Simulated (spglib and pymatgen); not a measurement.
## BaP2: one structure

An unreduced description of a crystal follows.

```
CELL_PARAMETERS angstrom
      6.71466    -2.57593     2.92640
     -3.04106    11.61026     6.99454
    -12.38870     2.83275     0.11583
ATOMIC_POSITIONS crystal
  Ba 0.77536 0.81491 0.15694
  Ba 0.33380 0.13543 0.38116
  Ba 0.45484 0.63543 0.33642
  Ba 0.55458 0.47517 0.76905
  Ba 0.65432 0.31491 0.20168
  Ba 0.55458 0.97517 0.26905
  P  0.67681 0.58489 0.09104
  P  0.43235 0.36545 0.44706
  P  0.72960 0.27177 0.79247
  P  0.46694 0.84559 0.71536
  P  0.20778 0.60475 0.95620
  P  0.21291 0.08489 0.72762
  P  0.78636 0.77177 0.65243
  P  0.32280 0.17857 0.88567
  P  0.37956 0.67857 0.74563
  P  0.89625 0.86545 0.81048
  P  0.90138 0.34559 0.58190
  P  0.64222 0.10475 0.82274
```

**Question.** What is the symmetry of this crystal? Give space group, standard cell and sites.

**Answer.** Monoclinic, point group 2/m, Pearson symbol mP18; the primitive cell holds 18 atoms. Sites, in one of the equivalent choices of origin:

Space group P2₁/c (No. 14); a = 6.4433 Å, b = 12.3067 Å, c = 7.7644 Å, α = γ = 90.00°, β = 126.64°

```json
[
 {"atom": "Ba", "site": "4e", "symmetry": "1", "x": "0.7724", "y": "0.3397", "z": "0.1671"},
 {"atom": "Ba", "site": "2b", "symmetry": "-1", "x": "0.5000", "y": "0.5000", "z": "0.5000"},
 {"atom": "P", "site": "4e", "symmetry": "1", "x": "0.0683", "y": "0.1097", "z": "0.1998"},
 {"atom": "P", "site": "4e", "symmetry": "1", "x": "0.1833", "y": "0.3704", "z": "0.0340"},
 {"atom": "P", "site": "4e", "symmetry": "1", "x": "0.3200", "y": "0.2034", "z": "0.1516"}
]
```

Structure: Materials Project mp-1105095, relaxed with DFT. Worked out with spglib and pymatgen to 0.01 Å.
